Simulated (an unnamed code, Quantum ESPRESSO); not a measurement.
# Screening and band shifts of Hf2NO2 MXene, 1 layer, part 2 of 6

How does Hf2NO2 MXene, 1 layer respond to a gate-like field without added charge?

Quantum ESPRESSO 7.5; plane-wave DFT, RPBE, GBRV ultrasoft pseudopotentials made under PBE; geometry and cross-check by the unnamed code with PAW datasets.

So far: Set-up; Relaxation with the unnamed code.

## Step 3: Ground state: no field

The zero-field run is the reference. tefield and dipfield are on already, so that all runs share k-points and boundary.

Level of this step: plane-wave DFT, RPBE, GBRV ultrasoft pseudopotentials made under PBE (Quantum ESPRESSO 7.5). input_dft overrides the functional of the files.

The input, f0.in:

```
&control
  prefix = 'f0'
  outdir = './out'
  pseudo_dir = './pseudo'
  calculation = 'scf'
  tprnfor = .true.
  tefield = .true.
  dipfield = .true.
/
&system
  ibrav = 0
  nat = 5
  ntyp = 3
  ecutwfc = 40
  ecutrho = 200
  input_dft = 'rpbe'
  occupations = 'smearing'
  smearing = 'fd'
  degauss = 0.004
  edir = 3
  emaxpos = 0.97
  eopreg = 0.04
  eamp = 0.0
/
&electrons
  conv_thr = 1e-09
  mixing_beta = 0.4
  electron_maxstep = 120
  mixing_mode = 'plain'
/
ATOMIC_SPECIES
  O   15.9990  o_pbe_v1.2.uspp.F.UPF
  Hf  178.4900  hf_pbe_v1.uspp.F.UPF
  N   14.0070  n_pbe_v1.2.uspp.F.UPF
CELL_PARAMETERS angstrom
  3.22963419646884 0.00000000000000 0.00000000000000
  -1.61481709823442 2.79694525907296 -0.00000000000000
  0.00000000000000 0.00000000000000 22.02460264140000
ATOMIC_POSITIONS crystal
  O   0.333333333333 0.666666666667 0.394572722355
  Hf  0.666666666667 0.333333333333 0.439247780641
  N   0.000000000000 -0.000000000000 0.500000000532
  Hf  0.333333333333 0.666666666667 0.560752203541
  O   0.666666666667 0.333333333333 0.605427292930
K_POINTS automatic
  12 12 1 0 0 0
```

Launch:

```bash
OMP_NUM_THREADS=1 mpirun -n 4 pw.x -nk 4 -in f0.in > f0.out
```

Output:

```text
Program PWSCF v.7.5 starts
[citation notice left out]

     Parallel version (MPI & OpenMP), running on       4 processor cores
     Number of MPI processes:                 4
     Threads/MPI process:                     1

     MPI processes distributed on     1 nodes
[...]
Current dimensions of program PWSCF are:
     Max number of different atomic species (ntypx) = 10
     Max number of k-points (npk) =  40000
     Max angular momentum in pseudopotentials (lmaxx) =  4
     Presently no symmetry can be used with electric field

     IMPORTANT: XC functional enforced from input :
     Exchange-correlation= RPBE
                           (   1   4  44   4   0   0   0)
     Any further DFT definition will be discarded
     Please, verify this is what you really want

     K-points division:     npool     =       4
     Subspace diagonalization in iterative solution of the eigenvalue problem:
     a serial algorithm will be used

     G-vector sticks info
     --------------------
     sticks:   dense  smooth     PW     G-vecs:    dense   smooth      PW
     Sum         511     421    139                64081    46019    8995

     Using Slab Decomposition

     bravais-lattice index     =            0
     lattice parameter (alat)  =       6.1031  a.u.
     unit-cell volume          =    1342.5856 (a.u.)^3
     number of atoms/cell      =            5
     number of atomic types    =            3
     number of electrons       =        41.00
     number of Kohn-Sham states=           25
     kinetic-energy cutoff     =      40.0000  Ry
     charge density cutoff     =     200.0000  Ry
     scf convergence threshold =      1.0E-09
     mixing beta               =       0.4000
     number of iterations used =            8  plain     mixing
     Exchange-correlation= RPBE
                           (   1   4  44   4   0   0   0)

     celldm(1)=   6.103124  celldm(2)=   0.000000  celldm(3)=   0.000000
     celldm(4)=   0.000000  celldm(5)=   0.000000  celldm(6)=   0.000000

     crystal axes: (cart. coord. in units of alat)
               a(1) = (   1.000000   0.000000   0.000000 )
               a(2) = (  -0.500000   0.866025  -0.000000 )
               a(3) = (   0.000000   0.000000   6.819535 )

     reciprocal axes: (cart. coord. in units 2 pi/alat)
               b(1) = (  1.000000  0.577350 -0.000000 )
               b(2) = (  0.000000  1.154701  0.000000 )
               b(3) = ( -0.000000  0.000000  0.146638 )

     PseudoPot. # 1 for O  read from file:
     ./pseudo/o_pbe_v1.2.uspp.F.UPF
     Pseudo is Ultrasoft + core correction, Zval =  6.0
     Generated by new atomic code, or converted to UPF format
     Using radial grid of  737 points,  5 beta functions with:
                l(1) =   0
                l(2) =   0
                l(3) =   1
                l(4) =   1
                l(5) =   2
     Q(r) pseudized with  8 coefficients,  rinner =    0.900   0.900   0.900
                                                       0.900   0.900

     PseudoPot. # 2 for Hf read from file:
     ./pseudo/hf_pbe_v1.uspp.F.UPF
     Pseudo is Ultrasoft + core correction, Zval = 12.0
     Generated by new atomic code, or converted to UPF format
     Using radial grid of  921 points,  8 beta functions with:
                l(1) =   0
                l(2) =   0
                l(3) =   0
                l(4) =   1
                l(5) =   1
                l(6) =   2
                l(7) =   2
                l(8) =   3
     Q(r) pseudized with  6 coefficients,  rinner =    1.200   1.200   1.200
                                                       1.200   1.200   1.200
                                                       1.200

     PseudoPot. # 3 for N  read from file:
     ./pseudo/n_pbe_v1.2.uspp.F.UPF
     Pseudo is Ultrasoft + core correction, Zval =  5.0
     Generated by new atomic code, or converted to UPF format
     Using radial grid of  729 points,  4 beta functions with:
                l(1) =   0
                l(2) =   0
                l(3) =   1
                l(4) =   1
     Q(r) pseudized with  8 coefficients,  rinner =    0.900   0.900   0.900

     atomic species   valence    mass     pseudopotential
     O                 6.00    15.99900     O ( 1.00)
     Hf               12.00   178.49000     Hf( 1.00)
     N                 5.00    14.00700     N ( 1.00)

     No symmetry found

   Cartesian axes

     site n.     atom                  positions (alat units)
         1        O      tau(   1) = (  -0.0000000   0.5773503   2.6908024  )
         2        Hf     tau(   2) = (   0.5000000   0.2886751   2.9954655  )
         3        N      tau(   3) = (   0.0000000   0.0000000   3.4097674  )
         4        Hf     tau(   4) = (  -0.0000000   0.5773503   3.8240691  )
         5        O      tau(   5) = (   0.5000000   0.2886751   4.1287325  )

     number of k points=    74  Fermi-Dirac smearing, width (Ry)=  0.0040
                       cart. coord. in units 2pi/alat
        k(    1) = (   0.0000000   0.0000000   0.0000000), wk =   0.0138889
        k(    2) = (   0.0000000   0.0962250   0.0000000), wk =   0.0277778
        k(    3) = (   0.0000000   0.1924501   0.0000000), wk =   0.0277778
        k(    4) = (   0.0000000   0.2886751   0.0000000), wk =   0.0277778
        k(    5) = (   0.0000000   0.3849002   0.0000000), wk =   0.0277778
        k(    6) = (   0.0000000   0.4811252   0.0000000), wk =   0.0277778
        k(    7) = (   0.0000000  -0.5773503   0.0000000), wk =   0.0138889
        k(    8) = (   0.0833333   0.0481125   0.0000000), wk =   0.0277778
        k(    9) = (   0.0833333   0.1443376   0.0000000), wk =   0.0277778
        k(   10) = (   0.0833333   0.2405626   0.0000000), wk =   0.0277778
[...]
k(   74) = (  -0.5000000  -0.8660254   0.0000000), wk =   0.0138889

     Dense  grid:    64081 G-vectors     FFT dimensions: (  27,  27, 192)

     Smooth grid:    46019 G-vectors     FFT dimensions: (  25,  25, 180)

     Check: negative core charge=   -0.000017

     Initial potential from superposition of free atoms

     starting charge      37.0000, renormalised to      41.0000

     negative rho (up, down):  2.355E-01 0.000E+00

     Adding external electric field

     Computed dipole along edir(3) :
        Dipole               -0.0000 Ry au,         -0.0000 Debye
        Dipole field         -0.0000 Ry au,

        Potential amp.        0.0000 Ry
[...]
total energy              =    -403.56039325 Ry
     estimated scf accuracy    <       0.01782656 Ry

     iteration #  5     ecut=    40.00 Ry     beta= 0.40
[...]
negative rho (up, down):  2.248E-01 0.000E+00

[...]
Dipole                0.0295 Ry au,          0.0750 Debye
[...]
total energy              =    -403.56299329 Ry
     estimated scf accuracy    <       0.00139636 Ry

     iteration #  6     ecut=    40.00 Ry     beta= 0.40
[...]
negative rho (up, down):  2.251E-01 0.000E+00

[...]
Dipole               -0.0018 Ry au,         -0.0047 Debye
[...]
total energy              =    -403.56292628 Ry
     estimated scf accuracy    <       0.00603252 Ry

     iteration #  7     ecut=    40.00 Ry     beta= 0.40
[...]
negative rho (up, down):  2.254E-01 0.000E+00

[...]
Dipole               -0.0012 Ry au,         -0.0031 Debye
[...]
total energy              =    -403.56323920 Ry
     estimated scf accuracy    <       0.00037554 Ry

     iteration #  8     ecut=    40.00 Ry     beta= 0.40
[...]
negative rho (up, down):  2.254E-01 0.000E+00

[...]
Dipole               -0.0002 Ry au,         -0.0004 Debye
[...]
total energy              =    -403.56334218 Ry
     estimated scf accuracy    <       0.00015761 Ry

     iteration #  9     ecut=    40.00 Ry     beta= 0.40
[...]
negative rho (up, down):  2.254E-01 0.000E+00

[...]
Dipole                0.0001 Ry au,          0.0002 Debye
[...]
total energy              =    -403.56335433 Ry
     estimated scf accuracy    <       0.00001134 Ry

     iteration # 10     ecut=    40.00 Ry     beta= 0.40
[...]
negative rho (up, down):  2.254E-01 0.000E+00

[...]
Dipole                0.0000 Ry au,          0.0000 Debye
[...]
total energy              =    -403.56335788 Ry
     estimated scf accuracy    <       0.00000241 Ry

     iteration # 11     ecut=    40.00 Ry     beta= 0.40
[...]
negative rho (up, down):  2.254E-01 0.000E+00

[...]
Dipole               -0.0000 Ry au,         -0.0001 Debye
[...]
total energy              =    -403.56335845 Ry
     estimated scf accuracy    <       0.00000012 Ry

     iteration # 12     ecut=    40.00 Ry     beta= 0.40
[...]
negative rho (up, down):  2.254E-01 0.000E+00

[...]
Dipole                0.0000 Ry au,          0.0000 Debye
[...]
total energy              =    -403.56335837 Ry
     estimated scf accuracy    <       0.00000024 Ry

     iteration # 13     ecut=    40.00 Ry     beta= 0.40
[...]
negative rho (up, down):  2.254E-01 0.000E+00

[...]
Dipole                0.0000 Ry au,          0.0000 Debye
[...]
total energy              =    -403.56335843 Ry
     estimated scf accuracy    <       0.00000002 Ry

     iteration # 14     ecut=    40.00 Ry     beta= 0.40
[...]
negative rho (up, down):  2.254E-01 0.000E+00

[...]
Dipole               -0.0000 Ry au,         -0.0001 Debye
[...]
End of self-consistent calculation

          k = 0.0000 0.0000 0.0000 (  5735 PWs)   bands (ev):

   -61.7841 -61.7616 -30.7746 -30.3954 -30.2233 -30.2233 -30.1893 -30.1893
   -18.3819 -18.1588 -14.3854  -6.0728  -5.0378  -5.0378  -4.2311  -4.2311
    -4.1626  -2.3193  -1.8835  -1.8835   2.2395   2.2395   2.2830   3.8346
     4.1042

          k = 0.0000 0.0962 0.0000 (  5715 PWs)   bands (ev):

   -61.7814 -61.7596 -30.7586 -30.4074 -30.2593 -30.2398 -30.2359 -30.1962
   -18.3142 -18.1226 -14.4068  -6.0301  -5.0317  -4.9654  -4.3524  -4.1879
    -4.0433  -2.3306  -2.1498  -2.0359   2.0457   2.4639   2.4772   3.9386
     4.1592

          k = 0.0000 0.1925 0.0000 (  5697 PWs)   bands (ev):

   -61.7738 -61.7540 -30.7148 -30.4835 -30.3816 -30.3044 -30.2690 -30.2166
   -18.1483 -18.0323 -14.4365  -5.9377  -4.9787  -4.7783  -4.4930  -4.0813
    -3.8604  -3.1277  -2.3598  -2.0104   1.6194   2.8473   2.9845   4.1889
     4.3977

          k = 0.0000 0.2887 0.0000 (  5717 PWs)   bands (ev):

   -61.7632 -61.7465 -30.6748 -30.6308 -30.5474 -30.3170 -30.3120 -30.2464
   -17.9699 -17.9314 -14.4011  -5.8610  -4.9543  -4.6267  -4.5693  -4.0932
    -3.9629  -3.1615  -2.6301  -2.2158   1.2548   3.2177   3.5890   4.2614
     4.6627

          k = 0.0000 0.3849 0.0000 (  5730 PWs)   bands (ev):

   -61.7523 -61.7394 -30.8250 -30.7385 -30.5566 -30.3534 -30.3205 -30.2770
   -17.8639 -17.8443 -14.2665  -5.9792  -5.3485  -4.5178  -4.4640  -3.8587
    -3.8397  -3.0821  -2.7191  -2.5359   0.9972   3.5049   4.1751   4.2460
     5.0680

          k = 0.0000 0.4811 0.0000 (  5740 PWs)   bands (ev):

   -61.7438 -61.7346 -30.9508 -30.8519 -30.4980 -30.3831 -30.3293 -30.2997
   -17.8422 -17.7784 -14.0995  -6.4542  -5.2182  -4.4743  -4.3588  -3.7773
    -3.5749  -3.3673  -2.6775  -2.5421   0.8397   3.5930   4.3735   4.8919
     5.2243

[...]
the Fermi energy is     1.5930 ev

!    total energy              =    -403.56335843 Ry
     estimated scf accuracy    <          9.0E-10 Ry
     smearing contrib. (-TS)   =      -0.00158838 Ry
     internal energy E=F+TS    =    -403.56177005 Ry

     The total energy is F=E-TS. E is the sum of the following terms:
     one-electron contribution =   -2497.18033874 Ry
     hartree contribution      =    1251.27335098 Ry
     xc contribution           =    -172.02121581 Ry
     ewald contribution        =    1014.36643352 Ry
     electric field correction =       0.00000000 Ry

     convergence has been achieved in  14 iterations

     negative rho (up, down):  2.254E-01 0.000E+00

     Forces acting on atoms (cartesian axes, Ry/au):

     atom    1 type  1   force =    -0.00000000   -0.00000003   -0.00450523
     atom    2 type  2   force =    -0.00000003    0.00000003   -0.00093787
     atom    3 type  3   force =    -0.00000001   -0.00000002   -0.00000336
     atom    4 type  2   force =     0.00000003    0.00000001    0.00094623
     atom    5 type  1   force =     0.00000001    0.00000001    0.00450022

     Total force =     0.006506     Total SCF correction =     0.000119

[...]
=------------------------------------------------------------------------------=
   JOB DONE.
=------------------------------------------------------------------------------=
[...]
```

Numbers from this step:

```
free energy             : -5490.7592 eV
energy at zero smearing : -5490.7484 eV
Fermi energy            : 1.593 eV
dipole along the normal : -2.08e-5 e·Å
```

The run needed 14 iterations to bring the estimated error under 1e-09 Ry; the largest force on any atom, held or free, is 0.12 eV/Å.

## Step 4: Electrostatic potential

The vacuum level is read from the electrostatic potential (plot_num = 11), averaged over planes.

The input, f0.pot.in:

```
&inputpp
  prefix = 'f0'
  outdir = './out'
  filplot = 'f0.pot.dat'
  plot_num = 11
/
```

Launch:

```bash
OMP_NUM_THREADS=1 mpirun -n 4 pp.x -in f0.pot.in > f0.pot.out
```

This step gave:

```
work function of the upper face                                       : 4.349 eV
slope of the potential above                                          : 1.32e-5 eV/Å
upper vacuum line continued to the top atoms, over the Fermi level    : 4.349 eV
work function of the lower face                                       : 4.349 eV
slope of the potential below                                          : -1.31e-5 eV/Å
lower vacuum line continued to the bottom atoms, over the Fermi level : 4.349 eV
```

The vacuum is flat to 0.1 meV/Å, so its level is well defined. Inside the slab the curve depends on the local part of the pseudopotentials; only the vacuum level has a meaning of its own.

(Continued in part 3 of 6.)

[Logs are printed without paths, hosts, clocks, repeated set-up lines and the standing remarks that a program may print on its own settings, such as how far it seeks lower states.]

[Hosts, paths, dates, database ids (printed as entryN), source tags and the programs' standing remarks are cut or masked in the printed files.]

[Maps of the electrostatic potential energy from the unnamed code leave out the sawtooth potential of an applied field or a dipole correction, so their vacuum need not be flat; planar profiles and work functions include it.]
